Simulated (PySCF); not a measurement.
Level of theory: PBE-D3(BJ)/def2-TZVP // B3LYP-D3(BJ)/def2-TZVP run with PySCF. Isolated molecules, 0 K electronic values unless said otherwise. Excitations are Tamm–Dancoff values on a coarser integration grid. The basis has no diffuse functions, so Rydberg states are missing or too high.

Reference species (SMILES): `F[Si](F)(F)Cl` (neutral, multiplicity 1).

```
Item                   Result
-------------------  --------
S1 excitation (TDA)   8.34 eV
LUMO                 -0.77 eV
```

Changed species: `Cl[Si](Cl)(Cl)Cl` (whole molecule; the reference has whole molecule).

Predict the effect on the S1 excitation (TDA) and LUMO.

the S1 excitation (TDA) falls by 1.83 eV, to 6.51 eV; the LUMO falls by 0.97 eV, to -1.74 eV.
